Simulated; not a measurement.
# A defect in a wire: zigzag graphene nanoribbon (N = 3, H/H2 edges), Fe placed on top of one C, part 2 of 3

What does the defect do to the conductance?

DFT PBE, plane waves, PAW; relaxation of a wire's period (the session's first sound run).

So far, conductance of the lead as this run defines it (G₀): step 3 (bands of the perfect wire) 3.6e-6.

## (4) Relaxing the junction

This step: DFT PBE, plane waves, PAW; relaxation of a junction in a wire, ends held.

System of this step: zigzag graphene nanoribbon (N = 3, H/H2 edges), Fe placed on top of one C. The cell holds 82 atoms: 27 H, 54 C and 1 Fe. Its edges and angles: a = 13.700 Å, b = 8.760 Å, c = 22.462 Å, α = 90.0°, β = 90.0°, γ = 90.0°. Regions: held atoms, 54 atoms (18 H and 36 C); free atoms, 28 atoms (9 H, 18 C and 1 Fe). Vacuum lies along a and b. The structure's axis is c.

28 atoms at the defect are free to relax, while 54 stay where the perfect wire has them, so that the ends still repeat as a lead.

input.yaml reads:

```yaml
crystal:
  lattice:
    - [13.7, 0.0, 0.0]
    - [0.0, 8.76, 0.0]
    - [0.0, 0.0, 22.4620588788]
  atoms:
    - { symbol: H, position: [0.253030297, 0.5, 0.0] }
    - { symbol: C, position: [0.332749253, 0.5, 0.0], spin: 0.22 }
    - { symbol: C, position: [0.539580936, 0.5, 0.0], spin: -0.11 }
    - { symbol: C, position: [0.640907926, 0.5, 0.0], spin: 0.41 }
    - { symbol: C, position: [0.382524955, 0.5, 0.055555556], spin: -0.11 }
    - { symbol: C, position: [0.486863559, 0.5, 0.055555556], spin: 0.32 }
    - { symbol: C, position: [0.698800665, 0.5, 0.055555556] }
    - { symbol: H, position: [0.749924488, 0.599127808, 0.055555556], spin: 0.07 }
    - { symbol: H, position: [0.749924488, 0.400872192, 0.055555556], spin: 0.07 }
    - { symbol: H, position: [0.253030297, 0.5, 0.111111111] }
    - { symbol: C, position: [0.332749253, 0.5, 0.111111111], spin: 0.22 }
    - { symbol: C, position: [0.539580936, 0.5, 0.111111111], spin: -0.11 }
    - { symbol: C, position: [0.640907926, 0.5, 0.111111111], spin: 0.41 }
    - { symbol: C, position: [0.382524955, 0.5, 0.166666667], spin: -0.11 }
    - { symbol: C, position: [0.486863559, 0.5, 0.166666667], spin: 0.32 }
    - { symbol: C, position: [0.698800665, 0.5, 0.166666667] }
    - { symbol: H, position: [0.749924488, 0.599127808, 0.166666667], spin: 0.07 }
    - { symbol: H, position: [0.749924488, 0.400872192, 0.166666667], spin: 0.07 }
    - { symbol: H, position: [0.253030297, 0.5, 0.222222222] }
    - { symbol: C, position: [0.332749253, 0.5, 0.222222222], spin: 0.22 }
    - { symbol: C, position: [0.539580936, 0.5, 0.222222222], spin: -0.11 }
    - { symbol: C, position: [0.640907926, 0.5, 0.222222222], spin: 0.41 }
    - { symbol: C, position: [0.382524955, 0.5, 0.277777778], spin: -0.11 }
    - { symbol: C, position: [0.486863559, 0.5, 0.277777778], spin: 0.32 }
    - { symbol: C, position: [0.698800665, 0.5, 0.277777778] }
    - { symbol: H, position: [0.749924488, 0.599127808, 0.277777778], spin: 0.07 }
    - { symbol: H, position: [0.749924488, 0.400872192, 0.277777778], spin: 0.07 }
    - { symbol: H, position: [0.253030297, 0.5, 0.333333333] }
    - { symbol: C, position: [0.332749253, 0.5, 0.333333333], spin: 0.22 }
    - { symbol: C, position: [0.539580936, 0.5, 0.333333333], spin: -0.11 }
    - { symbol: C, position: [0.640907926, 0.5, 0.333333333], spin: 0.41 }
    - { symbol: C, position: [0.382524955, 0.5, 0.388888889], spin: -0.11 }
    - { symbol: C, position: [0.486863559, 0.5, 0.388888889], spin: 0.32 }
    - { symbol: C, position: [0.698800665, 0.5, 0.388888889] }
    - { symbol: H, position: [0.749924488, 0.599127808, 0.388888889], spin: 0.07 }
    - { symbol: H, position: [0.749924488, 0.400872192, 0.388888889], spin: 0.07 }
    - { symbol: H, position: [0.253030297, 0.5, 0.444444444] }
    - { symbol: C, position: [0.332749253, 0.5, 0.444444444], spin: 0.22 }
    - { symbol: C, position: [0.539580936, 0.5, 0.444444444], spin: -0.11 }
    - { symbol: C, position: [0.640907926, 0.5, 0.444444444], spin: 0.41 }
    - { symbol: C, position: [0.382524955, 0.5, 0.5], spin: -0.11 }
    - { symbol: C, position: [0.486863559, 0.5, 0.5], spin: 0.32 }
    - { symbol: C, position: [0.698800665, 0.5, 0.5] }
    - { symbol: H, position: [0.749924488, 0.599127808, 0.5], spin: 0.07 }
    - { symbol: H, position: [0.749924488, 0.400872192, 0.5], spin: 0.07 }
    - { symbol: H, position: [0.253030297, 0.5, 0.555555556] }
    - { symbol: C, position: [0.332749253, 0.5, 0.555555556], spin: 0.22 }
    - { symbol: C, position: [0.539580936, 0.5, 0.555555556], spin: -0.11 }
    - { symbol: C, position: [0.640907926, 0.5, 0.555555556], spin: 0.41 }
    - { symbol: C, position: [0.382524955, 0.5, 0.611111111], spin: -0.11 }
    - { symbol: C, position: [0.486863559, 0.5, 0.611111111], spin: 0.32 }
    - { symbol: C, position: [0.698800665, 0.5, 0.611111111] }
    - { symbol: H, position: [0.749924488, 0.599127808, 0.611111111], spin: 0.07 }
    - { symbol: H, position: [0.749924488, 0.400872192, 0.611111111], spin: 0.07 }
    - { symbol: H, position: [0.253030297, 0.5, 0.666666667] }
    - { symbol: C, position: [0.332749253, 0.5, 0.666666667], spin: 0.22 }
    - { symbol: C, position: [0.539580936, 0.5, 0.666666667], spin: -0.11 }
    - { symbol: C, position: [0.640907926, 0.5, 0.666666667], spin: 0.41 }
    - { symbol: C, position: [0.382524955, 0.5, 0.722222222], spin: -0.11 }
    - { symbol: C, position: [0.486863559, 0.5, 0.722222222], spin: 0.32 }
    - { symbol: C, position: [0.698800665, 0.5, 0.722222222] }
    - { symbol: H, position: [0.749924488, 0.599127808, 0.722222222], spin: 0.07 }
    - { symbol: H, position: [0.749924488, 0.400872192, 0.722222222], spin: 0.07 }
    - { symbol: H, position: [0.253030297, 0.5, 0.777777778] }
    - { symbol: C, position: [0.332749253, 0.5, 0.777777778], spin: 0.22 }
    - { symbol: C, position: [0.539580936, 0.5, 0.777777778], spin: -0.11 }
    - { symbol: C, position: [0.640907926, 0.5, 0.777777778], spin: 0.41 }
    - { symbol: C, position: [0.382524955, 0.5, 0.833333333], spin: -0.11 }
    - { symbol: C, position: [0.486863559, 0.5, 0.833333333], spin: 0.32 }
    - { symbol: C, position: [0.698800665, 0.5, 0.833333333] }
    - { symbol: H, position: [0.749924488, 0.599127808, 0.833333333], spin: 0.07 }
    - { symbol: H, position: [0.749924488, 0.400872192, 0.833333333], spin: 0.07 }
    - { symbol: H, position: [0.253030297, 0.5, 0.888888889] }
    - { symbol: C, position: [0.332749253, 0.5, 0.888888889], spin: 0.22 }
    - { symbol: C, position: [0.539580936, 0.5, 0.888888889], spin: -0.11 }
    - { symbol: C, position: [0.640907926, 0.5, 0.888888889], spin: 0.41 }
    - { symbol: C, position: [0.382524955, 0.5, 0.944444444], spin: -0.11 }
    - { symbol: C, position: [0.486863559, 0.5, 0.944444444], spin: 0.32 }
    - { symbol: C, position: [0.698800665, 0.5, 0.944444444] }
    - { symbol: H, position: [0.749924488, 0.599127808, 0.944444444], spin: 0.07 }
    - { symbol: H, position: [0.749924488, 0.400872192, 0.944444444], spin: 0.07 }
    - { symbol: Fe, position: [0.382524955, 0.737442922, 0.5], spin: 3.0 }
magnetization:
  spin_polarized: true
kpoints:
  mp_grid: { grid: [1, 1, 2] }
scf:
  occupations: { method: fermi_dirac, width: 0.1 }
hamiltonian:
  xc: pbe
relax:
  constraints:
    - { sites: [0, 1, 2, 3, 4, 5, 6, 7, 8, 9, 10, 11, 12, 13, 14, 15, 16, 17, 18, 19, 20, 21, 22, 23, 24, 25, 26, 54, 55, 56, 57, 58, 59, 60, 61, 62, 63, 64, 65, 66, 67, 68, 69, 70, 71, 72, 73, 74, 75, 76, 77, 78, 79, 80] }
  f_tol: 0.04
  max_steps: 35
```

Started as:

```bash
> dft run input.yaml --threads 16 --pin off --max-ram 61440MiB --backend cuda --events-out ev --progress --plain --runs-dir out
```

Numbers of over 12 decimals in the logs are rounded to 6 here.

The program printed:

```text
Warning: crystal.symmetry: narrowed to the stabiliser of the relax constraints — unitary ops 2 → 1; lowered at sites 27, 28, 29, 30, 54, 55, 56, 57 (the operations that carried what is held of a site onto what its image site leaves free; the constrained walk keeps no symmetry that its constraints do not admit)
[...]
Crystal: 82 atoms, lattice volume = 2695.717 Å³
Basis set: ecut = 420 eV, 52659 PW (Γ), exchange–correlation on 192×120×320 points (8 copies of the dense FFT grid, shifted against one another)
Bands: 219, of which v1, the nominal top of the filled ones, is band 130 counted from 1 (129 counted from 0)
Symmetry: 1 space group operations
k-points: 2
[...]
Starting moments: Σ|m| = 14.79 μB on 64 of 82 sites
[...]
SCF iter   1: F=—  HF=-18497.701898 eV  |F-HF|=—  |Δ(HF+E_count)|=         —  Δρ=3.94e-2 (↑3.11e-2 ↓3.94e-2)  dr2=1.63e2  dr2_m=4.12e0  M=8.718 μB ∫|m|=10.418 μB  β_m=0.30  ethr=3.10e-3  ⟨swp⟩=7.2  Hψ=4139  notcnv=0  defer=174
[...]
SCF iter   2: F=—  HF=-18466.348532 eV  |F-HF|=—  |Δ(HF+E_count)|=    3.14e1  Δρ=2.59e-2 (↑2.04e-2 ↓2.59e-2)  dr2=7.10e1  dr2_m=1.30e0  M=9.358 μB ∫|m|=10.939 μB  β_m=0.30  ethr=3.10e-3  ⟨swp⟩=3.0  Hψ=1613  notcnv=0  defer=297
[...]
SCF iter  15: F=—  HF=-18449.436010 eV  |F-HF|=—  |Δ(HF+E_count)|=   2.26e-2  Δρ=1.27e-2 (↑3.87e-3 ↓1.27e-2)  dr2=1.04e1  dr2_m=6.22e-1  M=12.272 μB ∫|m|=14.172 μB  β_m=0.30  ethr=1.37e-3  ⟨swp⟩=2.0  Hψ=850  notcnv=0  defer=277
[...]
smearing (spin ↑): bands 133 to 135 share 2.731 electrons (they would hold 2.593 with every lower band full and every higher one empty; bands counted from 0; each is filled to between 0.9016 and 0.9174 of a full level; at each k-point the levels lie within 1.9e-2 eV, against a smearing width of 0.1000 eV). The entropy term TS of this state is 0.2774 eV
SCF 1 converged in 30 iterations: F = -18449.061370 eV  dr2 = 3.75e-5
[...]
relax step   1: F+E_penalty+E_count = -18449.06137030 eV  Δ(F+E_penalty+E_count) = +0.000e0 eV  max|allowed force component| = 1.403e0 eV/Å  Δτ_max = 0.0000 Å  (30 SCF iters, dr2 threshold 4.00e-5 eV, accepted)
[...]
Starting moments: Σ|m| = 14.79 μB on 64 of 82 sites; this step starts from the density that it was given
[...]
SCF 2 converged in 18 iterations: F = -18449.223585 eV  dr2 = 4.13e-5
[...]
SCF 3 converged in 11 iterations: F = -18449.424238 eV  dr2 = 1.95e-5
[...]
SCF 4 converged in 10 iterations: F = -18449.465568 eV  dr2 = 7.77e-5
[...]
SCF 5 converged in 15 iterations: F = -18449.488314 eV  dr2 = 6.78e-6
[...]
SCF 6 converged in 17 iterations: F = -18449.525090 eV  dr2 = 2.23e-6
[...]
SCF 7 converged in 17 iterations: F = -18449.557124 eV  dr2 = 2.84e-6
[...]
SCF 8 converged in 16 iterations: F = -18449.578550 eV  dr2 = 3.55e-5
[...]
SCF 9 converged in 10 iterations: F = -18449.584304 eV  dr2 = 4.79e-5
[...]
SCF 10 converged in 14 iterations: F = -18449.586667 eV  dr2 = 1.19e-5
[...]
SCF 11 converged in 15 iterations: F = -18449.588749 eV  dr2 = 4.38e-6
[...]
SCF 12 converged in 16 iterations: F = -18449.589223 eV  dr2 = 7.46e-8
[...]
SCF converged after 16 iterations
[...]
- { symbol: H, position: [0.749924, 0.599127808, 0.166667] }
    - { symbol: H, position: [0.749924, 0.400872, 0.166667] }
    - { symbol: H, position: [0.253030297, 0.5, 0.222222] }
    - { symbol: C, position: [0.332749253, 0.5, 0.222222] }
    - { symbol: C, position: [0.539580936, 0.5, 0.222222] }
    - { symbol: C, position: [0.640907926, 0.5, 0.222222] }
    - { symbol: C, position: [0.382524955, 0.5, 0.277777778] }
    - { symbol: C, position: [0.486863559, 0.5, 0.277777778] }
    - { symbol: C, position: [0.698800665, 0.5, 0.277777778] }
    - { symbol: H, position: [0.749924, 0.599127808, 0.277777778] }
    - { symbol: H, position: [0.749924, 0.400872, 0.277777778] }
    - { symbol: H, position: [0.252965, 0.501712, 0.332957] }
    - { symbol: C, position: [0.332690, 0.501001, 0.333080] }
    - { symbol: C, position: [0.539242, 0.500046, 0.333196] }
    - { symbol: C, position: [0.640737, 0.500168, 0.333319] }
    - { symbol: C, position: [0.382188, 0.502640, 0.387840] }
    - { symbol: C, position: [0.485810, 0.500021, 0.388377] }
    - { symbol: C, position: [0.698193, 0.502083, 0.389012] }
    - { symbol: H, position: [0.746923, 0.604182, 0.389622] }
    - { symbol: H, position: [0.751601, 0.406058, 0.388928] }
    - { symbol: H, position: [0.253987, 0.463206, 0.442334] }
    - { symbol: C, position: [0.329186, 0.505354, 0.443945] }
    - { symbol: C, position: [0.539069, 0.496322, 0.444128] }
    - { symbol: C, position: [0.639622, 0.497356, 0.444359] }
    - { symbol: C, position: [0.382830, 0.487230, 0.499928] }
    - { symbol: C, position: [0.485989, 0.492422, 0.499942] }
    - { symbol: C, position: [0.697421, 0.493821, 0.499943] }
    - { symbol: H, position: [0.750558, 0.590130, 0.499957] }
    - { symbol: H, position: [0.746302, 0.392037, 0.499874] }
    - { symbol: H, position: [0.254109, 0.462622, 0.557579] }
    - { symbol: C, position: [0.329291, 0.504824, 0.555942] }
    - { symbol: C, position: [0.539164, 0.496121, 0.555752] }
    - { symbol: C, position: [0.639722, 0.497068, 0.555559] }
    - { symbol: C, position: [0.382381, 0.501988, 0.612014] }
    - { symbol: C, position: [0.486023, 0.499743, 0.611511] }
    - { symbol: C, position: [0.698342, 0.501359, 0.610927] }
    - { symbol: H, position: [0.747427, 0.603018, 0.610290] }
    - { symbol: H, position: [0.751404, 0.404856, 0.611005] }
    - { symbol: H, position: [0.253030297, 0.5, 0.666666667] }
    - { symbol: C, position: [0.332749253, 0.5, 0.666666667] }
    - { symbol: C, position: [0.539580936, 0.5, 0.666666667] }
    - { symbol: C, position: [0.640907926, 0.5, 0.666666667] }
    - { symbol: C, position: [0.382524955, 0.5, 0.722222] }
    - { symbol: C, position: [0.486863559, 0.5, 0.722222] }
    - { symbol: C, position: [0.698800665, 0.5, 0.722222] }
    - { symbol: H, position: [0.749924, 0.599127808, 0.722222] }
    - { symbol: H, position: [0.749924, 0.400872, 0.722222] }
    - { symbol: H, position: [0.253030297, 0.5, 0.777778] }
    - { symbol: C, position: [0.332749253, 0.5, 0.777778] }
    - { symbol: C, position: [0.539580936, 0.5, 0.777778] }
    - { symbol: C, position: [0.640907926, 0.5, 0.777778] }
    - { symbol: C, position: [0.382524955, 0.5, 0.833333] }
    - { symbol: C, position: [0.486863559, 0.5, 0.833333] }
    - { symbol: C, position: [0.698800665, 0.5, 0.833333] }
    - { symbol: H, position: [0.749924, 0.599127808, 0.833333] }
    - { symbol: H, position: [0.749924, 0.400872, 0.833333] }
    - { symbol: H, position: [0.253030297, 0.5, 0.888888889] }
    - { symbol: C, position: [0.332749253, 0.5, 0.888888889] }
    - { symbol: C, position: [0.539580936, 0.5, 0.888888889] }
    - { symbol: C, position: [0.640907926, 0.5, 0.888888889] }
    - { symbol: C, position: [0.382524955, 0.5, 0.944444] }
    - { symbol: C, position: [0.486863559, 0.5, 0.944444] }
    - { symbol: C, position: [0.698800665, 0.5, 0.944444] }
    - { symbol: H, position: [0.749924, 0.599127808, 0.944444] }
    - { symbol: H, position: [0.749924, 0.400872, 0.944444] }
    - { symbol: Fe, position: [0.318863, 0.695302, 0.500085] }
```

Run time: 18 s. Hardware: 1 × NVIDIA GB200 with 16 threads of Arm Neoverse V2, shared host; peak memory 1.8 GiB; 60 s of CPU time.

Relaxation path:

```csv
step,energy less that of the first step (eV),largest force component (eV/Å)
1,0.0000,1.4029
2,-0.1622,0.9936
3,-0.3629,1.0312
4,-0.4042,0.3618
5,-0.4269,0.1971
6,-0.4637,0.2925
7,-0.4958,0.2755
8,-0.5172,0.2529
9,-0.5229,0.1668
10,-0.5253,0.1303
11,-0.5274,0.0526
12,-0.5279,0.0214
```

The atoms that moved most (Å):

```csv
atom,dx,dy,dz,length
Fe82,-0.872,-0.369,0.002,0.947
H46,0.015,-0.327,0.045,0.331
H37,0.013,-0.322,-0.047,0.326
C41,0.004,-0.112,-0.002,0.112
H45,-0.050,-0.077,-0.003,0.092
H44,0.009,-0.079,-0.001,0.079
C38,-0.049,0.047,-0.011,0.069
C42,-0.012,-0.066,-0.001,0.067
```

Numbers from this step:

- energy at zero smearing: -18449.4882 eV
- total moment: 10.74 μB
- absolute moment: 13.48 μB

Site moment by element, in μB:

```csv
element,atoms,mean,spread (r.m.s.),least,largest
H,27,0.01,0.01,0.00,0.03
C,54,0.04,0.07,-0.04,0.15
Fe,1,2.66,0.00,2.66,2.66
```

The atoms farthest from the mean of their element:

```csv
atom,"x, y, z (Å)",site moment (μB)
C31,"8.78, 4.38, 7.49",0.15
C58,"8.78, 4.38, 14.97",0.15
C4,"8.78, 4.38, 0.00",0.15
C76,"8.78, 4.38, 19.97",0.15
C13,"8.78, 4.38, 2.50",0.15
C67,"8.78, 4.38, 17.47",0.15
C22,"8.78, 4.38, 4.99",0.14
C6,"6.67, 4.38, 1.25",0.11
```

The largest force component on a free atom ends at 0.021 eV/Å, under the limit of 0.04. Fe ends nearest to C at 2.02 Å, C at 2.09 Å and C at 2.09 Å; its sphere holds +2.66 μB.

(Part 2 of 3 ends here.)

[Logs are printed without paths, hosts, clocks, repeated set-up lines and the standing remarks that a program may print on its own settings, such as how far it seeks lower states.]

[Hosts, paths, dates, database ids (printed as entryN), source tags and the programs' standing remarks are cut or masked in the printed files.]
